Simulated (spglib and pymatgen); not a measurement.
**In3SnI5: a form to analyse**

An unreduced description of a crystal follows.

```
In3SnI5
1.0
   -2.75637   -17.02691     3.20307
   -8.73783     2.12394    -0.15770
   -0.23632    -1.63108    -8.87387
I In Sn
20 12 4
Direct
  0.03553   0.75082   0.00087
  0.05513   0.24802   0.50087
  0.69323   0.58552   0.68067
  0.89743   0.91332   0.65567
  0.55513   0.74802   0.33547
  0.68173   0.95492   0.00157
  0.18783   0.60572   0.31737
  0.40283   0.89312   0.01897
  0.19013   0.94312   0.69777
  0.39743   0.41332   0.18067
  0.53553   0.25082   0.83547
  0.90283   0.39312   0.81737
  0.18173   0.45492   0.83477
  0.40053   0.55572   0.63857
  0.68783   0.10572   0.51897
  0.19323   0.08552   0.15567
  0.90053   0.05572   0.19777
  0.90893   0.54392   0.33477
  0.40893   0.04392   0.50157
  0.69013   0.44312   0.13857
  0.54973   0.61222   0.97737
  0.04973   0.11222   0.85897
  0.54093   0.38662   0.47737
  0.31983   0.20502   0.88687
  0.04583   0.60592   0.63417
  0.27083   0.29382   0.44947
  0.54583   0.10592   0.20217
  0.77083   0.79382   0.38687
  0.54483   0.89292   0.70217
  0.04093   0.88662   0.35897
  0.81983   0.70502   0.94947
  0.04483   0.39292   0.13417
  0.88223   0.22752   0.49187
  0.20843   0.77132   0.99187
  0.70843   0.27132   0.84447
  0.38223   0.72752   0.34447
```

### Question
Reduce this cell to its standard setting and name the space group.

### Answer
Monoclinic, point group 2/m, Pearson symbol mP36; the primitive cell holds 36 atoms. Sites, in one of the equivalent choices of origin:

Space group P2₁/c (No. 14); a = 8.9936 Å, b = 9.0256 Å, c = 19.0654 Å, α = γ = 90.00°, β = 113.47°

```tsv
atom	site	symmetry	x	y	z
In	4e	1	0.0689	0.7813	0.0245
In	4e	1	0.1084	0.1908	0.2456
In	4e	1	0.3940	0.4660	0.2505
Sn	4e	1	0.6088	0.3237	0.0869
I	4e	1	0.2388	0.8327	0.2402
I	4e	1	0.7989	0.0296	0.1052
I	4e	1	0.3191	0.1666	0.1136
I	4e	1	0.5362	0.1492	0.3925
I	4e	1	0.0618	0.9875	0.3979
```

Structure: Materials Project mp-568522, relaxed with DFT. (spglib and pymatgen; tolerance 0.01 Å.)
